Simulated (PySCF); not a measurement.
Gas-phase reaction: 2 TiOCl₂ + O₂ ⇌ 2 TiO₂ + 2 Cl₂

Energies from PySCF, thermal terms from the rigid-rotor harmonic-oscillator model, ideal gas at 1 bar. Table values come from the NASA 1993 polynomials. After a fit of one offset per element over all species, the range-separated, M06-2X, PBE0/def2-QZVP and CCSD(T)/def2-TZVPP enthalpies, where run, lie to one side of the table for TiOCl₂ (-50 kJ/mol): a fault of the table's entry, another state or a shared error of the levels is possible; this was not checked at source. S°(298 K) at PBE0/def2-TZVP differs from the NASA 1993 table for TiOCl₂ (+10 J/mol/K); whether the harmonic model or the table's entry is off was not settled. † marks an energy on the PBE0/def2-TZVP geometry and frequencies; other levels use their own. 6-31G* has spherical d functions here. Open shells (unrestricted): O₂ (multiplicity 3); the rest are closed-shell singlets. B3LYP is the form with VWN-RPA correlation. For this reaction the table lies outside the span of B3LYP, CCSD(T), M06-2X, MP2, PBE0, r2SCAN, ωB97M-V, ωB97X-V in their largest bases here; which side is off was not settled. The harmonic model lacks anharmonicity and excited electronic states, which grow with temperature; levels with a mode under 35 cm⁻¹ are left out. Soft modes under 120 cm⁻¹ make the harmonic entropy rough for TiOCl₂. The table's entry may be an old estimate for TiOCl₂, TiO₂ (not checked at source).

log10 K (1 bar standard state):

```
T (K)  table  B3LYP/def2-TZVP†  HF/6-31G*  M06-2X/def2-TZVP†
-----  -----  ----------------  ---------  -----------------
500    -44.0             -58.3      -87.6              -65.0
800    -25.4             -34.8      -52.8              -38.9
1200   -15.2             -21.8      -33.6              -24.6
1400   -12.2             -18.1      -28.1              -20.5
2500    -4.7              -8.5      -13.7               -9.8
```
Ten kJ in ΔG° is worth 1.04 decades in K at 500 K and 0.21 at 2500 K.
